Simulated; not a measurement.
# Screened interactions in NbI2 (1T sheet)

Wanted: the parameters of a Hubbard-Kanamori model for NbI2 (1T sheet).

Calculated with an electronic-structure code; non-magnetic PBE, then constrained RPA, plane waves, PAW.

**1. The starting structure**

The cell holds 3 atoms: 1 Nb and 2 I. Its edges and angles: a = 3.685 Å, b = 3.685 Å, c = 30.818 Å, α = 90.0°, β = 90.0°, γ = 120.0°. Vacuum lies along c.

The structure was relaxed with PBE. The structure was generated from a model, not taken from a measurement. The runs that relaxed it are not among those shown. The program's search for lower electronic states was switched off, so nothing shows that the state found is the lowest. Spin-orbit coupling is left out unless a step names it. The default PAW set here is soft_2. Its files were made with PBE. The Coulomb interaction is cut off across the vacuum.

**2. PBE bands and orbital weights**

This step: DFT, PBE, plane waves, PAW.

input.yaml

```yaml
crystal:
  lattice:
    - [2.60535954, -2.60535954, 0.0]
    - [-2.60535954, 0.0, -2.60535954]
    - [17.79295725, 17.79295725, -17.79295725]
  atoms:
    - { symbol: Nb, position: [0.0, 0.0, 0.3165189061] }
    - { symbol: I, position: [0.3333333333, 0.6666666667, 0.3789398204] }
    - { symbol: I, position: [0.6666666667, 0.3333333333, 0.2540979918] }
  periodic: [true, true, false]
kpoints:
  mp_grid: { grid: [6, 6, 1] }
  band_path:
    path:
      - [0.0, 0.0, 0.0]
      - [0.5, 0.0, 0.0]
      - [0.33333333, 0.33333333, 0.0]
      - [0.0, 0.0, 0.0]
    npoints: 10
hamiltonian:
  xc: pbe
scf:
  occupations: { method: gaussian, width: 0.08 }
  n_extra_bands: 19
  max_iter: 150
  lower_state_search: "off"
output:
  eigenvalues: true
  forces: true
  stress: true
  fatbands: true
  write_density: true
  write_potential: true
  elf: true
  volumetric_format: npy
```

Started as:

```sh
$ dft run input.yaml --threads 8 --pin off --max-ram 14745MiB --backend cpu --events-out ev --progress --plain --runs-dir out
```

Numbers of over 12 decimals in the logs are rounded to 6 here.

What it wrote:

```text
scf.n_extra_bands = 19 over 24 filled bands (N_el = 47.0): the run solves 43 bands
Engine: dft, aarch64-unknown-linux-gnu
Pseudopotentials: kind: paw
Pseudopotential: Nb, paw, valence charge 13, recommended cutoff 420 eV (normal), Nb.paw
Pseudopotential: I, paw, valence charge 17, recommended cutoff 420 eV (normal), I.paw
Functional definition: PBE
  parameter kappa = 0.804
  parameter beta = 0.066725
  exchange = pbe_x(kappa = kappa, mu = beta*pi^2/3)
  correlation = pbe_c(beta = beta)
Crystal: 3 atoms, lattice volume = 362.330 Å³
Basis set: ecut = 420 eV, 7075 PW (Γ), exchange–correlation on 50×50×432 points (8 copies of the dense FFT grid, shifted against one another)
Bands: 43, of which v1, the nominal top of the filled ones, is band 24 counted from 1 (23 counted from 0)
Symmetry: 12 space group operations
Space group: P-3m1 (ITA 164), of the structure as read, at distance tolerance 7.1e-5 Å
k-points: 7 of 36
Non-local potential: Nb, projectors of the file, l = 0: 3, l = 1: 2, l = 2: 2, l = 3: 1
Non-local potential: I, projectors of the file, l = 0: 2, l = 1: 2, l = 2: 2, l = 3: 2
PAW form: soft (Blöchl's): semilocal exchange-correlation on the pseudo side does not see the compensation charge
PAW one-centre angular grid: Nb, 590 points (default); XC on 64 Gauss nodes
PAW one-centre angular grid: I, 590 points (default); XC on 64 Gauss nodes
Initial density: superposition of atomic densities (neutral atoms: chi_scale 0, normalization atom), corrected by the library's trained network
Initial wavefunctions: pseudopotential atomic-orbital guess
Functional: x = pbe(κ = 0.804, μ = 0.219515), c = pbe(β = 0.066725)
SCF iter   1: F=—  HF=-19578.623208 eV  |F-HF|=—  |Δ(HF+E_count)|=         —  Δρ=1.64e-3  dr2=7.65e-3  ethr=1.77e-3  ⟨swp⟩=12.6  Hψ=2171  notcnv=0  defer=56
preconditioner: auto → LDOS  [metal: Δε(μ)=0.079 eV  Ē_g=11.804 eV  σ=0.080 eV  W_gap=0.47  n_scr=18 (ndim 8)  ℏωp=8.5 eV  f_vac=0.745  D(μ)=3.07/eV (n_scr^D=12)  β→1.0]
SCF iter   2: F=—  HF=-19578.630003 eV  |F-HF|=—  |Δ(HF+E_count)|=   6.80e-3  Δρ=8.38e-4  dr2=5.90e-3  ethr=1.63e-5  ⟨swp⟩=3.1  Hψ=651  notcnv=0  defer=85
SCF iter   3: F=—  HF=-19578.629076 eV  |F-HF|=—  |Δ(HF+E_count)|=   9.27e-4  Δρ=3.71e-4  dr2=5.84e-4  ethr=1.26e-5  ⟨swp⟩=2.9  Hψ=439  notcnv=0  defer=85
SCF iter   4: F=—  HF=-19578.628945 eV  |F-HF|=—  |Δ(HF+E_count)|=   1.31e-4  Δρ=1.43e-4  dr2=1.60e-4  ethr=1.24e-6  ⟨swp⟩=3.0  Hψ=494  notcnv=0  defer=85
SCF iter   5: F=—  HF=-19578.628928 eV  |F-HF|=—  |Δ(HF+E_count)|=   1.63e-5  Δρ=6.19e-5  dr2=3.03e-5  ethr=3.40e-7  ⟨swp⟩=3.0  Hψ=414  notcnv=0  defer=85
SCF iter   6: F=—  HF=-19578.629021 eV  |F-HF|=—  |Δ(HF+E_count)|=   9.22e-5  Δρ=1.80e-5  dr2=1.38e-6  ethr=6.45e-8  ⟨swp⟩=2.7  Hψ=341  notcnv=0  defer=85
SCF iter   7: F=-19578.629021 eV  HF=-19578.629021 eV  |F-HF|=9.73e-8  |Δ(HF+E_count)|=   6.85e-7  Δρ=3.41e-6  dr2=3.13e-8  ethr=2.13e-10  ⟨swp⟩=31.4  Hψ=3875  notcnv=0
SCF 1 converged in 7 iterations: F = -19578.629021 eV  dr2 = 3.13e-8
  greatest PAW one-centre occupation: 0.999 electrons in one spin orbital (limit 2), on the I atom at site 2 (counted from 0), in its partial waves of l = 2
NSCF: frozen V_eff on 31 k-points
WARN: The input density's exchange-correlation potential varies sharply where the density is thin. Do not read a vacuum level from v_tot or v_xc, or from such a field of the output density. On a cell that repeats whose density bears no net charge and no dipole along the vacuum's axis use v_es (v_loc + v_h of the components); under efield.dipole_correction with no amplitude use v_es + v_field, which holds any external [...]
SCF converged after 7 iterations
Free energy (F): -19578.629021 eV
Harris-Foulkes:  -19578.629021 eV  (|F-HF|=9.73e-8)
Internal energy: -19578.619245 eV  (E = F + TS)
E sigma→0 (E₀):  -19578.624133 eV
Entropy (-TS):   -0.009776 eV (-3.259 meV/atom)
Fermi energy:    -3.446142 eV
--- Per-component energies (eV) ---
  E_band       = -1513.555934
  E_kinetic    = 770.911348
  E_local      = -101738.593091  (includes V_loc(G=0)·N_el)
  E_nonlocal   = -59.770130
  E_hartree    = 50461.795968
  E_xc         = -430.383591
  E_vxc        = -468.637222  (∫ρ·V_xc dr)
  E_paw        = -12706.580740  (= ΣΔE_a)
  E_vpaw       = -941.038718  (= ΣTr[D̂ρ^β])
  E_aug_tail   = -0.000017  (compensation charges beyond the density's cutoff)
  E_ewald      = 44124.001008
  E_smearing   = -0.009776  (= −TS)
  E_closure    = -0.000000  (closes the sum)
  Σ components = -19578.629021   (vs F -19578.629021, Δ=0.00e0)
--- Forces (eV/Å), atoms counted from 1 ---
  atom   1  Nb    -0.00000000     0.00000000     0.00000000
  atom   2  I     -0.00760536    -0.00760536     0.00760536
  atom   3  I      0.00760536     0.00760536    -0.00760536
  max |Σ_I F_I| component: 5.20e-18 eV/Å
--- 2D stress c σ (N/m, compression-positive) ---
        0.030387      -0.015193       0.015193
       -0.015193       0.030387       0.015193
        0.015193       0.015193       0.030387
  P = ½ c Tr σ = 0.0456 N/m
--- Band table (eV; the first three rows and the last of 7) ---
  k-point 0: bands = [... 20 lower, -5.2445, -5.2445, -4.7933, -3.9886, -3.9886, -1.9851 (-1.9851°), -1.9851 (-1.9851°), -1.0584 (-1.0588°), ... 15 higher]
  k-point 1: bands = [... 20 lower, -6.8930, -5.8629, -4.6787, -3.8072, -3.4333, -2.4907, -2.0117, -0.4251 (-0.4262°), ... 15 higher]
  k-point 2: bands = [... 20 lower, -7.2511, -6.3579, -5.1568, -3.1354, -2.7971, -1.8926, -1.8583, -0.0949 (-0.0949°), ... 15 higher]
  k-point 6: bands = [... 20 lower, -8.0335, -8.0335, -3.5140, -3.5140, -2.8742, -1.7148, -1.7148, -0.0431, ... 15 higher]
  ° read free of the cell's end (the report's vacuum.weakly_bound_levels)
```

The job ended after 4.3 s (8 threads of Arm Neoverse V2, shared host; peak memory 0.94 GiB).

Electronic bands along the path, in eV, zero at the Fermi level:

| point | band 21 | band 22 | band 23 | band 24 | band 25 | band 26 | band 27 | band 28 |
| --- | --- | --- | --- | --- | --- | --- | --- | --- |
| Γ | -1.80 | -1.80 | -1.35 | -0.54 | -0.54 | 1.46 | 1.46 | 2.39 |
| halfway | -3.60 | -2.73 | -1.44 | -0.12 | 0.34 | 1.12 | 1.50 | 3.46 |
| M | -4.03 | -3.05 | -1.97 | 1.01 | 1.04 | 1.67 | 2.28 | 2.77 |
| halfway | -4.40 | -4.24 | -1.10 | 0.66 | 0.92 | 1.26 | 2.18 | 3.59 |
| K | -4.59 | -4.59 | -0.07 | -0.07 | 0.57 | 1.73 | 1.73 | 3.40 |
| halfway | -3.78 | -3.43 | -0.84 | -0.58 | 0.65 | 1.02 | 1.62 | 3.77 |
| Γ | -1.80 | -1.80 | -1.35 | -0.54 | -0.54 | 1.46 | 1.46 | 2.39 |

Of the projections kept (Nb 4d, I 5p), the largest for each band there; the rest of the weight can lie on other orbitals:

```
point    band 21    band 22     band 23     band 24     band 25     band 26     band 27    band 28
    Γ  I 5p 0.99  I 5p 0.99  Nb 4d 0.79  Nb 4d 0.97  Nb 4d 0.97  Nb 4d 0.55  Nb 4d 0.55  I 5p 0.07
    M  I 5p 0.65  I 5p 0.98  Nb 4d 0.89  Nb 4d 0.74  Nb 4d 1.00  Nb 4d 0.63  Nb 4d 0.50  I 5p 0.02
    K  I 5p 0.76  I 5p 0.76  Nb 4d 0.78  Nb 4d 0.78  Nb 4d 0.86  Nb 4d 0.63  Nb 4d 0.63  I 5p 0.12
    Γ  I 5p 0.99  I 5p 0.99  Nb 4d 0.79  Nb 4d 0.97  Nb 4d 0.97  Nb 4d 0.55  Nb 4d 0.55  I 5p 0.07
```

Valence density in the ca plane at fractional y = 0.333, with atoms of I within 0.2 Å of it. It is the smooth field of the valence electrons, not physical close to the nuclei.

Ten steps, logarithmic in the rise over the least value, from '0' (0 e/Å³) to '9' (14 e/Å³), each cell a mean:
```
00000000000000001233432211111111100000000000
00000000000000001357753211111111000000000000
00000000000000012479974211100000000000000000
00000000000000012479974211100000000000000000
00000000000000001357753211111110000000000000
00000000000000001234432211111111100000000000
00000000000000000122222122222222110000000000
00000000000000000011111222222333210000000000
00000000000000000001111223222333210000000000
00000000000000000112222222222222110000000000
```
Columns run along c (16.0 Å, from fractional 0.03 to 0.54 of the cell), rows up along a (3.7 Å). Atoms in or near the plane, at fractional coordinates: I at (0.25, 0.67).

Electrostatic potential energy in the ca plane at fractional y = 0.333, with atoms of I within 0.2 Å of it. With pseudopotentials it is smooth inside the atoms' cores, unlike the true potential.

Ten even steps from '0' (-21 eV) to '9' (0 eV), each cell a mean:
```
99999999999999998731126777788878899999999999
99999999999999997302202788999999999999999999
99999999999999996129920689999999999999999999
99999999999999996129930689999999999999999999
99999999999999997203302688999999999999999999
99999999999999998620025777888878899999999999
99999999999999999876677765677656789999999999
99999999999999999998887643466434689999999999
99999999999999999998887643466424689999999999
99999999999999999887777655677656789999999999
```
Columns run along c (16.0 Å, from fractional 0.03 to 0.54 of the cell; values clipped at the 3rd and 97th percentile), rows up along a (3.7 Å). Atoms in or near the plane, at fractional coordinates: I at (0.25, 0.67).

**3. Constrained RPA: Nb t2g, bands v2 to c1, 6×6×1 mesh, medium accuracy**

Constrained RPA screens the interaction with every transition except those inside the target bands, which a later many-body model would treat itself.

This step: constrained RPA on PBE, plane waves, PAW.

input.yaml, the sections that differ from step 2:

```yaml
kpoints:
  mp_grid: { grid: [6, 6, 1] }
output:
  crpa:
    kmesh: [6, 6, 1]
    target_bands: [v2, c1]
    projections: [{ species: Nb, l: d, shell: 4, orbitals: [dxz, dyz, dxy] }]
  local_orbitals:
    kmesh: [12, 12, 1]
    orbitals: [{ species: Nb, l: d, shell: 4, orbitals: [dxz, dyz, dxy] }]
    window: { bands: [v2, c1] }
    seedname: lo
# crystal, hamiltonian, scf: as in step 2
```

What it wrote:

```text
[...]
Crystal: 3 atoms, lattice volume = 362.330 Å³
Basis set: ecut = 420 eV, 7075 PW (Γ)
Bands: 43, of which v1, the nominal top of the filled ones, is band 24 counted from 1 (23 counted from 0)
Symmetry: 12 space group operations
[...]
k-points: 7 of 36
[...]
SCF iter   1: F=—  HF=-19578.623314 eV  |F-HF|=—  |Δ(HF+E_count)|=         —  Δρ=1.64e-3  dr2=7.64e-3  ethr=1.77e-3  ⟨swp⟩=12.6  Hψ=2171  notcnv=0  defer=56
[...]
SCF iter   7: F=-19578.629018 eV  HF=-19578.629018 eV  |F-HF|=7.56e-8  |Δ(HF+E_count)|=   7.72e-7  Δρ=3.47e-6  dr2=3.08e-8  ethr=2.13e-10  ⟨swp⟩=21.1  Hψ=2657  notcnv=0
SCF 1 converged in 7 iterations: F = -19578.629018 eV  dr2 = 3.08e-8
[...]
NSCF: frozen V_eff on 22 k-points
[...]
cRPA screening: q 1/36
cRPA screening: q 2/36
cRPA screening: q 8/36 (q-point 3)
cRPA screening: q 14/36 (q-point 4)
cRPA screening: q 17/36 (q-point 8)
cRPA screening: q 23/36 (q-point 9)
cRPA screening: q 35/36 (q-point 15)
SCF converged after 7 iterations
Free energy (F): -19578.629018 eV
[...]
Internal energy: -19578.619242 eV  (E = F + TS)
E sigma→0 (E₀):  -19578.624130 eV
Entropy (-TS):   -0.009776 eV (-3.259 meV/atom)
Fermi energy:    -3.446066 eV
[...]
--- Band table (eV; the first three rows and the last of 7) ---
  k-point 0: bands = [... 20 lower, -5.2444, -5.2444, -4.7933, -3.9885, -3.9885, -1.9850, -1.9850, -1.0572, ... 15 higher]
  k-point 1: bands = [... 20 lower, -6.8930, -5.8628, -4.6786, -3.8071, -3.4332, -2.4906, -2.0116, -0.4234, ... 15 higher]
  k-point 2: bands = [... 20 lower, -7.2510, -6.3578, -5.1568, -3.1353, -2.7970, -1.8925, -1.8582, -0.0948, ... 15 higher]
  k-point 6: bands = [... 20 lower, -8.0334, -8.0334, -3.5139, -3.5139, -2.8741, -1.7147, -1.7147, -0.0430, ... 15 higher]
  the weakly bound empty levels are not read free of the cell's end (no_gap_told)
--- cRPA (band scheme, projected local orbitals): target bands 23..25 (1-based), 3 Wannier function(s), 6×6×1 mesh, 50 bands' worth read of 55 solved, ecut_chi 136.0 eV, v(q+G=0) probe_charge, pair densities all_electron ---
  bands read: the sum over 50 bands ends inside a degenerate multiplet in 3 slots, whose members it reads at an even weight; the widest, k=0: bands 50 to 51 (counted from 1) at 1/2 each
  χ-basis size per q: N_G = 1270..1355
  window electrons = 3.0000, filled by tetrahedron_uncorrected; constrained ε̄⁻¹(q = 0, 0) head = 0.580220; min gauge Gram eig = 0.4166
  Kanamori averages over each shell's own Wannier functions (sites counted from 0, functions from 1):
    Site 0, 4D, 3 of 5 d orbitals (Wannier functions 1, 2, 3; wannier90's mr 2, 3, 5):
      screened: U = 2.3461 eV, U' = 1.9024 eV, J = 0.2020 eV
      screened, to within: U = 8.8e-3 eV, U' = 8.8e-3 eV, J = 7.4e-4 eV
      bare: V = 8.8178 eV, V' = 8.1626 eV, J = 0.3037 eV
  Hermiticity witness max|P − P†| over intra, direct and exchange elements: 6.22e-15 eV (screened), 2.37e-17 eV (bare)
  Reality witness max|Im| over intra, direct and exchange elements: 5.36e-16 eV (screened), 2.96e-17 eV (bare)
```

Elapsed: 1.7 min, on 8 threads; peak memory 3 GiB; 13 min of CPU time.

Numbers from this step:

| Property | Result |
| --- | --- |
| U | 2.346 eV |
| U prime (inter-orbital) | 1.902 eV |
| J | 0.2020 eV |
| bare V | 8.818 eV |
| bare J | 0.3037 eV |
| stated bound on U | 0.008702 eV |
| U over bare V | 0.2661 |
| electrons in the window | 3.000 |
| head of the constrained inverse dielectric matrix | 0.5802 |
| least eigenvalue of the projection's overlap | 0.4166 |
| target functions | 3 |
| bands in the sums | 50 |
| r.m.s. miss of the model bands | 0.004429 eV |
| width of the target bands | 3.017 eV |
| weight of the projected orbitals in the window | 0.8241 |

On the Nb t2g shell, screening brings the on-site interaction from 8.8 eV down to U = 2.35 eV.

Kanamori averages over each shell's functions. Crpa shells, by row:

```
site  element  shell  orbitals  U (eV)  U' (eV)  J (eV)  bare V (eV)  bare V' (eV)  bare J (eV)  bound on U (eV)
   1       Nb     4D         3   2.346    1.902   0.202        8.818         8.163       0.3037         0.008702
```

Density-density elements U_iijj, eV. U matrix, by row:

| orbital | Nb1 dxz | Nb1 dyz | Nb1 dxy |
| --- | --- | --- | --- |
| Nb1 dxz | 2.346 | 1.902 | 1.902 |
| Nb1 dyz | 1.902 | 2.346 | 1.902 |
| Nb1 dxy | 1.902 | 1.902 | 2.346 |

Exchange elements U_ijji, eV. J matrix, by row:

| orbital | Nb1 dxz | Nb1 dyz | Nb1 dxy |
| --- | --- | --- | --- |
| Nb1 dxz | - | 0.202 | 0.202 |
| Nb1 dyz | 0.202 | - | 0.202 |
| Nb1 dxy | 0.202 | 0.202 | - |

Projected local orbitals of the target window. The electronic bands at the labelled points (eV, zero at the Fermi level; # counts the bands kept):

```csv
point,#1,#2,#3
Γ,-1.35,-0.54,-0.54
halfway,-1.44,-0.12,0.34
M,-1.97,1.01,1.04
halfway,-1.10,0.66,0.92
K,-0.07,-0.07,0.57
halfway,-0.84,-0.58,0.65
Γ,-1.35,-0.54,-0.54
```

The same for Kohn-Sham, solved directly:

```csv
point,#1,#2,#3
Γ,-1.35,-0.54,-0.54
M,-1.97,1.01,1.04
K,-0.07,-0.07,0.57
Γ,-1.35,-0.54,-0.54
```

The first set of electronic bands as a text plot (rows in eV):

```
    1.0 |                 **********
    0.9 |               **      **  *        *******
    0.7 |             ****        *  ***   **
    0.6 |                          *    ***         **
    0.5 |           **              *
    0.4 |         **  **             *                ***
    0.2 |                             **
    0.1 |       **  **                  *
    0.0 |     **                         ****            **
   -0.2 |         **                         **
   -0.3 |   **  **                      *  **              **
   -0.4 | ******                      **     *****       *******
   -0.5 |***                                   ***  *****    ****
   -0.7 |                            *            **
   -0.8 |
   -0.9 |                           *               **
   -1.0 |                                             ***
   -1.2 |   ****                   *                     ****
   -1.3 | **    **                *                          ***
   -1.4 |*        **                                            *
   -1.5 |                       **
   -1.7 |           **
   -1.8 |             **       *
   -1.9 |               *******
         Γ                   M           K                      Γ
```

Onsite levels, by row:

| orbital | level less Fermi level (eV) |
| --- | --- |
| Nb1 dxz | -0.1549 |
| Nb1 dyz | -0.1549 |
| Nb1 dxy | -0.1549 |

Largest distinct elements between sites. Hoppings, by row:

| from | to | cell | distance (Å) | t (eV) |
| --- | --- | --- | --- | --- |
| Nb1 dxz | Nb1 dxz | 0 -1 0 | 3.685 | -0.5682 |
| Nb1 dxy | Nb1 dxy | 1 1 0 | 3.685 | 0.133 |
| Nb1 dxy | Nb1 dxz | -1 -1 0 | 3.685 | 0.0688 |
| Nb1 dyz | Nb1 dxz | 0 1 0 | 3.685 | -0.046 |
| Nb1 dxy | Nb1 dxy | -3 0 0 | 11.05 | -0.028 |
| Nb1 dyz | Nb1 dxz | 1 -1 0 | 6.382 | 0.0199 |
| Nb1 dxz | Nb1 dxz | 0 -4 0 | 14.74 | -0.0126 |
| Nb1 dyz | Nb1 dxy | 0 -2 0 | 7.369 | 0.0122 |
| Nb1 dyz | Nb1 dyz | -2 2 0 | 12.76 | -0.0112 |
| Nb1 dyz | Nb1 dxz | -2 -3 0 | 9.748 | -0.0099 |
| Nb1 dxz | Nb1 dxz | 2 1 0 | 6.382 | 0.0097 |
| Nb1 dxy | Nb1 dyz | 2 3 0 | 9.748 | -0.0085 |

(Continued in part 2 of 3.)

[Paths, hosts, dates, memory and timing lines, banners, echoed tables and standing remarks are left out of the program output.]

[Logs are printed without paths, hosts, clocks, repeated set-up lines and the standing remarks that a program may print on its own settings, such as how far it seeks lower states.]

[Runs of the session that timed out or met a known fault of the program may be left out.]

[Hosts, paths, dates, database ids (printed as entryN), source tags and the programs' standing remarks are cut or masked in the printed files.]
